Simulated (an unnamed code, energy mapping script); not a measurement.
# CoTeO4 monolayer: exchange couplings from total energies (0.1 holes a magnetic atom), part 2 of 3

Aim: the exchange couplings of CoTeO4 monolayer from the energies of a few collinear orders, and the ordering temperature that they give.

PBE with U = 4.02 eV on Co d, ortho-atomic projectors; plane waves, U on orthogonalised atomic orbitals unless named otherwise, collinear spin, no spin–orbit coupling.

So far. Step 3 (Order 1: parallel, cell A of 12 atoms): The run ends ferromagnetic. Step 4 (Compensated +− start in cell A (12 atoms)): The run ends antiferromagnetic, 12.84 meV a magnetic atom above the parallel order of its cell (energies taken at zero occupation width, not the printed F).

### 5. Run 3 (parallel; cell B, 12 atoms)

The parallel order again, as the reference for this cell.

This run holds the same structure in another cell (a 5.470 → 10.939 Å, b 6.183 → 3.091 Å).

File input.yaml:

```yaml
crystal:
  lattice:
    - [10.939306, 0.0, 0.0]
    - [0.0, 3.091475, 0.0]
    - [0.0, 0.0, 17.183464]
  atoms:
    - { symbol: Co, position: [0.0, 0.5, 0.5], spin: 3.0 }
    - { symbol: Co, position: [0.5, 0.5, 0.5], spin: 3.0 }
    - { symbol: Te, position: [0.25, 0.0, 0.5] }
    - { symbol: Te, position: [0.75, 0.0, 0.5] }
    - { symbol: O, position: [0.4045265, 0.0, 0.448323] }
    - { symbol: O, position: [0.9045265, 0.0, 0.448323] }
    - { symbol: O, position: [0.0954735, 0.0, 0.551677] }
    - { symbol: O, position: [0.5954735, 0.0, 0.551677] }
    - { symbol: O, position: [0.181135, 0.5, 0.436466] }
    - { symbol: O, position: [0.681135, 0.5, 0.436466] }
    - { symbol: O, position: [0.318865, 0.5, 0.563534] }
    - { symbol: O, position: [0.818865, 0.5, 0.563534] }
magnetization:
  spin_polarized: true
total_charge: 0.2
kpoints:
  mp_grid: { grid: [3, 10, 1] }
hamiltonian:
  xc: pbe
  hubbard:
    sites:
      - { species: Co, l: d, u_eff: 4.02 }
      - { site: 0, l: d, u_eff: 4.02, starting_ns: [{ spin: up, occupation_matrix: co1_major }, { spin: down, occupation_matrix: co1_minor }] }
      - { site: 1, l: d, u_eff: 4.02, starting_ns: [{ spin: up, occupation_matrix: co1_major }, { spin: down, occupation_matrix: co1_minor }] }
    projectors: ortho-atomic
    occupation_matrices:
      co1_major:
        matrix:
          - [0.995, -0.003, 0.0, 0.002, 0.0]
          - [-0.003, 0.996, 0.0, -0.001, 0.0]
          - [0.0, 0.0, 0.982, 0.0, 0.011]
          - [0.002, -0.001, 0.0, 0.995, 0.0]
          - [0.0, 0.0, 0.011, 0.0, 0.984]
      co1_minor:
        matrix:
          - [0.228, 0.239, 0.0, -0.287, 0.0]
          - [0.239, 0.372, 0.0, -0.334, 0.0]
          - [0.0, 0.0, 0.77, 0.0, 0.354]
          - [-0.287, -0.334, 0.0, 0.538, 0.0]
          - [0.0, 0.0, 0.354, 0.0, 0.403]
scf:
  occupations: { method: fermi_dirac, width: 0.07 }
output:
  eigenvalues: true
```

Started as:

```console
> dft run input.yaml --threads 4 --pin off --max-ram 8192MiB --backend cpu --events-out ev --progress --plain --runs-dir out
```

Numbers of over 12 decimals in the logs are rounded to 6 here.

Log:

```text
[...]
Crystal: 12 atoms, lattice volume = 581.121 Å³
Basis set: ecut = 420 eV, 11343 PW (Γ)
Bands: 72, of which v1, the nominal top of the filled ones, is band 57 counted from 1 (56 counted from 0)
Symmetry: 8 space group operations
[...]
k-points: 12 of 30
[...]
Starting moments: Σ|m| = 6 μB on 2 of 12 sites
[...]
k-point 1 ↑: bands = [... 53 lower, -5.9583, -5.9228, -5.4215, -5.1333, -4.5600, -4.2483, -4.1443, -2.5601, ... 11 higher]
  k-point 2 ↑: bands = [... 53 lower, -5.9208, -5.6023, -5.2904, -5.0552, -4.7370, -4.5103, -4.4160, -1.9217, ... 11 higher]
  k-point 11 ↓: bands = [... 53 lower, -5.1351, -1.1864, -1.1395, -0.9325, -0.9280, -0.4019, -0.2955, -0.2790, ... 11 higher]
Occupation matrices written to <dir>
[key lines of the parts left out:]
SCF converged after 18 iterations
Magnetization: 5.8000 μB (59.8000 up, 54.0000 down)
Free energy (F): -28738.499600 eV
Fermi energy:    -4.067631 eV
```

Wall time 35 s (4 threads of Arm Neoverse V1, shared host); peak memory 1.9 GiB.

The run ends ferromagnetic. For each magnetic atom its energy differs from the parallel run of the first cell by 0.01 meV, an error that one common reference would have brought in.

### 6. Order 4: compensated +−, cell B of 12 atoms

This order reverses 0 of the 2 neighbours at 3.09 Å, 2 of the 2 neighbours at 5.47 Å and 4 of the 4 neighbours at 6.28 Å, counted for an average magnetic atom.

Changes to input.yaml since step 5:

```diff
@@ -7,3 +7,3 @@
     - { symbol: Co, position: [0.0, 0.5, 0.5], spin: 3.0 }
-    - { symbol: Co, position: [0.5, 0.5, 0.5], spin: 3.0 }
+    - { symbol: Co, position: [0.5, 0.5, 0.5], spin: -3.0 }
     - { symbol: Te, position: [0.25, 0.0, 0.5] }
@@ -29,3 +29,3 @@
       - { site: 0, l: d, u_eff: 4.02, starting_ns: [{ spin: up, occupation_matrix: co1_major }, { spin: down, occupation_matrix: co1_minor }] }
-      - { site: 1, l: d, u_eff: 4.02, starting_ns: [{ spin: up, occupation_matrix: co1_major }, { spin: down, occupation_matrix: co1_minor }] }
+      - { site: 1, l: d, u_eff: 4.02, starting_ns: [{ spin: up, occupation_matrix: co1_minor }, { spin: down, occupation_matrix: co1_major }] }
     projectors: ortho-atomic
```

Log:

```text
[...]
Crystal: 12 atoms, lattice volume = 581.121 Å³
Basis set: ecut = 420 eV, 11343 PW (Γ)
Bands: 72, of which v1, the nominal top of the filled ones, is band 57 counted from 1 (56 counted from 0)
Symmetry: 4 space group operations
[...]
k-points: 12 of 30
[...]
Starting moments: Σ|m| = 6 μB on 2 of 12 sites
[...]
k-point 1 ↑: bands = [... 53 lower, -5.5495, -5.0508, -4.9139, -4.1918, -2.5350, -2.0833, -0.9461, -0.4784, ... 11 higher]
  k-point 2 ↑: bands = [... 53 lower, -5.3997, -5.1331, -4.8631, -4.4451, -1.8967, -1.6018, -0.8842, -0.4656, ... 11 higher]
  k-point 11 ↓: bands = [... 53 lower, -5.2965, -5.2058, -4.7924, -4.4828, -1.2107, -1.1601, -0.9286, -0.3520, ... 11 higher]
Occupation matrices written to <dir>
[key lines of the parts left out:]
SCF converged after 20 iterations
Magnetization: -0.0001 μB (56.9000 up, 56.9000 down)
Free energy (F): -28738.507540 eV
Fermi energy:    -4.084656 eV
```

The job ended after 36 s (4 threads; peak memory 1.9 GiB; 2.3 min of CPU time).

The run ends antiferromagnetic, 4.62 meV a magnetic atom below the parallel order of its cell (energies taken at zero occupation width, not the printed F).

### 7. Parallel start in cell C (12 atoms)

A new cell needs its own zero of energy.

This run holds the same structure in another cell (a 10.939 → 6.283 Å, b 3.091 → 6.183 Å, γ 90.0 → 60.5°).

File input.yaml:

```yaml
crystal:
  lattice:
    - [5.469653, 3.091475, 0.0]
    - [0.0, 6.18295, 0.0]
    - [0.0, 0.0, 17.183464]
  atoms:
    - { symbol: Co, position: [0.0, 0.25, 0.5], spin: 3.0 }
    - { symbol: Co, position: [0.0, 0.75, 0.5], spin: 3.0 }
    - { symbol: Te, position: [0.5, 0.75, 0.5] }
    - { symbol: Te, position: [0.5, 0.25, 0.5] }
    - { symbol: O, position: [0.809053, 0.5954735, 0.448323] }
    - { symbol: O, position: [0.809053, 0.0954735, 0.448323] }
    - { symbol: O, position: [0.190947, 0.9045265, 0.551677] }
    - { symbol: O, position: [0.190947, 0.4045265, 0.551677] }
    - { symbol: O, position: [0.36227, 0.068865, 0.436466] }
    - { symbol: O, position: [0.36227, 0.568865, 0.436466] }
    - { symbol: O, position: [0.63773, 0.931135, 0.563534] }
    - { symbol: O, position: [0.63773, 0.431135, 0.563534] }
magnetization:
  spin_polarized: true
total_charge: 0.2
kpoints:
  mp_grid: { grid: [6, 6, 1] }
hamiltonian:
  xc: pbe
  hubbard:
    sites:
      - { species: Co, l: d, u_eff: 4.02 }
      - { site: 0, l: d, u_eff: 4.02, starting_ns: [{ spin: up, occupation_matrix: co1_major }, { spin: down, occupation_matrix: co1_minor }] }
      - { site: 1, l: d, u_eff: 4.02, starting_ns: [{ spin: up, occupation_matrix: co1_major }, { spin: down, occupation_matrix: co1_minor }] }
    projectors: ortho-atomic
    occupation_matrices:
      co1_major:
        matrix:
          - [0.995, -0.003, 0.0, 0.002, 0.0]
          - [-0.003, 0.996, 0.0, -0.001, 0.0]
          - [0.0, 0.0, 0.982, 0.0, 0.011]
          - [0.002, -0.001, 0.0, 0.995, 0.0]
          - [0.0, 0.0, 0.011, 0.0, 0.984]
      co1_minor:
        matrix:
          - [0.228, 0.239, 0.0, -0.287, 0.0]
          - [0.239, 0.372, 0.0, -0.334, 0.0]
          - [0.0, 0.0, 0.77, 0.0, 0.354]
          - [-0.287, -0.334, 0.0, 0.538, 0.0]
          - [0.0, 0.0, 0.354, 0.0, 0.403]
scf:
  occupations: { method: fermi_dirac, width: 0.07 }
output:
  eigenvalues: true
```

Log:

```text
[...]
Crystal: 12 atoms, lattice volume = 581.121 Å³
Basis set: ecut = 420 eV, 11397 PW (Γ)
Bands: 72, of which v1, the nominal top of the filled ones, is band 57 counted from 1 (56 counted from 0)
Symmetry: 8 space group operations
[...]
k-points: 13 of 36
[...]
Starting moments: Σ|m| = 6 μB on 2 of 12 sites
[...]
k-point 1 ↑: bands = [... 53 lower, -5.9343, -5.8673, -5.8241, -4.6582, -4.5741, -4.4810, -4.1059, -2.6087, ... 11 higher]
  k-point 2 ↑: bands = [... 53 lower, -5.9070, -5.6555, -5.6116, -4.9410, -4.8526, -4.4161, -4.2645, -2.0442, ... 11 higher]
  k-point 12 ↓: bands = [... 53 lower, -4.9770, -2.3032, -1.3069, -1.1131, -0.9350, -0.7252, -0.4470, -0.3391, ... 11 higher]
Occupation matrices written to <dir>
[key lines of the parts left out:]
SCF converged after 18 iterations
Magnetization: 5.8000 μB (59.8000 up, 54.0000 down)
Free energy (F): -28738.499253 eV
Fermi energy:    -4.066354 eV
```

Wall time 32 s (4 threads); peak memory 1.9 GiB; 2.1 min of CPU time.

The run ends ferromagnetic. For each magnetic atom its energy differs from the parallel run of the first cell by 0.24 meV, an error that one common reference would have brought in.

### 8. Order 6: compensated +−, cell C of 12 atoms

This order reverses 2 of the 2 neighbours at 3.09 Å, 2 of the 2 neighbours at 5.47 Å and 0 of the 4 neighbours at 6.28 Å, counted for an average magnetic atom.

Changes to input.yaml since step 7:

```diff
@@ -7,3 +7,3 @@
     - { symbol: Co, position: [0.0, 0.25, 0.5], spin: 3.0 }
-    - { symbol: Co, position: [0.0, 0.75, 0.5], spin: 3.0 }
+    - { symbol: Co, position: [0.0, 0.75, 0.5], spin: -3.0 }
     - { symbol: Te, position: [0.5, 0.75, 0.5] }
@@ -29,3 +29,3 @@
       - { site: 0, l: d, u_eff: 4.02, starting_ns: [{ spin: up, occupation_matrix: co1_major }, { spin: down, occupation_matrix: co1_minor }] }
-      - { site: 1, l: d, u_eff: 4.02, starting_ns: [{ spin: up, occupation_matrix: co1_major }, { spin: down, occupation_matrix: co1_minor }] }
+      - { site: 1, l: d, u_eff: 4.02, starting_ns: [{ spin: up, occupation_matrix: co1_minor }, { spin: down, occupation_matrix: co1_major }] }
     projectors: ortho-atomic
```

Log:

```text
[...]
Crystal: 12 atoms, lattice volume = 581.121 Å³
Basis set: ecut = 420 eV, 11397 PW (Γ)
Bands: 72, of which v1, the nominal top of the filled ones, is band 57 counted from 1 (56 counted from 0)
Symmetry: 4 space group operations
[...]
k-points: 13 of 36
[...]
Starting moments: Σ|m| = 6 μB on 2 of 12 sites
[...]
k-point 1 ↑: bands = [... 53 lower, -5.4655, -5.4390, -4.6140, -4.2562, -2.5794, -1.2159, -0.8771, -0.3830, ... 11 higher]
  k-point 2 ↑: bands = [... 53 lower, -5.3668, -5.3302, -4.8336, -4.3135, -2.0211, -1.2554, -0.8794, -0.5009, ... 11 higher]
  k-point 12 ↓: bands = [... 53 lower, -5.5511, -5.2895, -5.0453, -4.2267, -2.3195, -1.1594, -1.1290, -0.6344, ... 11 higher]
Occupation matrices written to <dir>
[key lines of the parts left out:]
SCF converged after 20 iterations
Magnetization: 0.0000 μB (56.9000 up, 56.9000 down)
Free energy (F): -28738.475013 eV
Fermi energy:    -4.137817 eV
```

It took 36 s on 4 threads; peak memory 2 GiB; 2.4 min of CPU time.

The run ends antiferromagnetic, 15.88 meV a magnetic atom above the parallel order of its cell (energies taken at zero occupation width, not the printed F).

### 9. Order 7: parallel, cell D of 18 atoms

A new cell needs its own zero of energy.

File input.yaml:

```yaml
crystal:
  lattice:
    - [16.408959, 0.0, 0.0]
    - [0.0, 3.091475, 0.0]
    - [0.0, 0.0, 17.183464]
  atoms:
    - { symbol: Co, position: [0.0, 0.5, 0.5], spin: 3.0 }
    - { symbol: Co, position: [0.333333333, 0.5, 0.5], spin: 3.0 }
    - { symbol: Co, position: [0.666666667, 0.5, 0.5], spin: 3.0 }
    - { symbol: Te, position: [0.166666667, 0.0, 0.5] }
    - { symbol: Te, position: [0.5, 0.0, 0.5] }
    - { symbol: Te, position: [0.833333333, 0.0, 0.5] }
    - { symbol: O, position: [0.269684333, 0.0, 0.448323] }
    - { symbol: O, position: [0.603017667, 0.0, 0.448323] }
    - { symbol: O, position: [0.936351, 0.0, 0.448323] }
    - { symbol: O, position: [0.063649, 0.0, 0.551677] }
    - { symbol: O, position: [0.396982333, 0.0, 0.551677] }
    - { symbol: O, position: [0.730315667, 0.0, 0.551677] }
    - { symbol: O, position: [0.120756667, 0.5, 0.436466] }
    - { symbol: O, position: [0.45409, 0.5, 0.436466] }
    - { symbol: O, position: [0.787423333, 0.5, 0.436466] }
    - { symbol: O, position: [0.212576667, 0.5, 0.563534] }
    - { symbol: O, position: [0.54591, 0.5, 0.563534] }
    - { symbol: O, position: [0.879243333, 0.5, 0.563534] }
magnetization:
  spin_polarized: true
total_charge: 0.3
kpoints:
  mp_grid: { grid: [2, 10, 1] }
hamiltonian:
  xc: pbe
  hubbard:
    sites:
      - { species: Co, l: d, u_eff: 4.02 }
      - { site: 0, l: d, u_eff: 4.02, starting_ns: [{ spin: up, occupation_matrix: co1_major }, { spin: down, occupation_matrix: co1_minor }] }
      - { site: 1, l: d, u_eff: 4.02, starting_ns: [{ spin: up, occupation_matrix: co1_major }, { spin: down, occupation_matrix: co1_minor }] }
      - { site: 2, l: d, u_eff: 4.02, starting_ns: [{ spin: up, occupation_matrix: co1_major }, { spin: down, occupation_matrix: co1_minor }] }
    projectors: ortho-atomic
    occupation_matrices:
      co1_major:
        matrix:
          - [0.995, -0.003, 0.0, 0.002, 0.0]
          - [-0.003, 0.996, 0.0, -0.001, 0.0]
          - [0.0, 0.0, 0.982, 0.0, 0.011]
          - [0.002, -0.001, 0.0, 0.995, 0.0]
          - [0.0, 0.0, 0.011, 0.0, 0.984]
      co1_minor:
        matrix:
          - [0.228, 0.239, 0.0, -0.287, 0.0]
          - [0.239, 0.372, 0.0, -0.334, 0.0]
          - [0.0, 0.0, 0.77, 0.0, 0.354]
          - [-0.287, -0.334, 0.0, 0.538, 0.0]
          - [0.0, 0.0, 0.354, 0.0, 0.403]
scf:
  occupations: { method: fermi_dirac, width: 0.07 }
output:
  eigenvalues: true
```

Log:

```text
[...]
Crystal: 18 atoms, lattice volume = 871.681 Å³
Basis set: ecut = 420 eV, 17033 PW (Γ)
Bands: 108, of which v1, the nominal top of the filled ones, is band 85 counted from 1 (84 counted from 0)
Symmetry: 12 space group operations
[...]
k-points: 12 of 20
[...]
Starting moments: Σ|m| = 9 μB on 3 of 18 sites
[...]
k-point 1 ↑: bands = [... 81 lower, -5.9227, -5.6247, -5.6247, -4.9304, -4.9304, -4.5599, -4.2058, -4.2058, ... 19 higher]
  k-point 2 ↑: bands = [... 81 lower, -5.6021, -5.3482, -5.3482, -5.1415, -5.1415, -4.7368, -4.4158, -4.3729, ... 19 higher]
  k-point 11 ↓: bands = [... 81 lower, -1.2073, -1.1392, -1.1392, -0.9324, -0.9324, -0.9258, -0.4015, -0.4015, ... 19 higher]
Occupation matrices written to <dir>
[key lines of the parts left out:]
SCF converged after 19 iterations
Magnetization: 8.7000 μB (89.7000 up, 81.0000 down)
Free energy (F): -43107.749405 eV
Fermi energy:    -4.067386 eV
```

Run time: 89 s. Hardware: 4 threads; peak memory 3.5 GiB; 5.8 min of CPU time.

The run ends ferromagnetic. For each magnetic atom its energy differs from the parallel run of the first cell by 0.00 meV, an error that one common reference would have brought in.

(Part 2 of 3 ends here.)

[Logs and program files are shortened in this print: banners, set-up blocks, solver, clock and traceback lines can be left out without a mark of their own.]

[Logs are printed without paths, hosts, clocks, repeated set-up lines and the standing remarks that a program may print on its own settings, such as how far it seeks lower states.]

[Hosts, paths, dates, database ids (printed as entryN), source tags and the programs' standing remarks are cut or masked in the printed files.]

[Where a cell is said to come from a database of computed structures, the database is the Materials Project.]
